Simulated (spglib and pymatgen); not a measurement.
## Li₂HClO structure problem

Consider the following.

```xyz
20
Lattice="9.5308 0.0000 0.0000 0.0000 5.5578 0.0000 0.0000 0.0000 5.8440" Properties=species:S:1:pos:R:3 pbc="T T T"
Li     8.3579     0.0003     3.3306
Li     1.1729     5.5575     2.5134
Li     5.9383     5.5575     0.4086
Li     3.5925     0.0003     5.4354
Li     3.5925     2.7786     5.4354
Li     5.9383     2.7792     0.4086
Li     1.1729     2.7792     2.5134
Li     8.3579     2.7786     3.3306
H      5.2837     1.3894     4.3502
H      4.2471     4.1683     1.4938
H      9.0125     4.1683     1.4282
H      0.5183     1.3894     4.4158
Cl     6.5955     1.3894     2.3484
Cl     2.9353     4.1683     3.4956
Cl     7.7007     4.1683     5.2704
Cl     1.8301     1.3894     0.5736
O      4.9641     1.3894     5.2756
O      4.5667     4.1683     0.5684
O      9.3321     4.1683     2.3536
O      0.1987     1.3894     3.4904
```

Problem. Reduce this cell to its standard setting and name the space group.

Solution. Orthorhombic, point group mmm, Pearson symbol oP20; the primitive cell holds 20 atoms. Sites, in one of the equivalent choices of origin:

Space group Pnma (No. 62); a = 9.531 Å, b = 5.558 Å, c = 5.844 Å, α = 90.00°, β = 90.00°, γ = 90.00°

| atom | site | symmetry | x | y | z |
|---|---|---|---|---|---|
| Li | 8d | 1 | 0.1231 | 0.0000 | 0.4301 |
| H | 4c | .m. | 0.0544 | 0.2500 | 0.7556 |
| Cl | 4c | .m. | 0.1920 | 0.2500 | 0.0981 |
| O | 4c | .m. | 0.0209 | 0.2500 | 0.5973 |

Coordinates from mp-1120754 of the Materials Project (computed, not measured). Analysis: spglib and pymatgen, 0.01 Å.
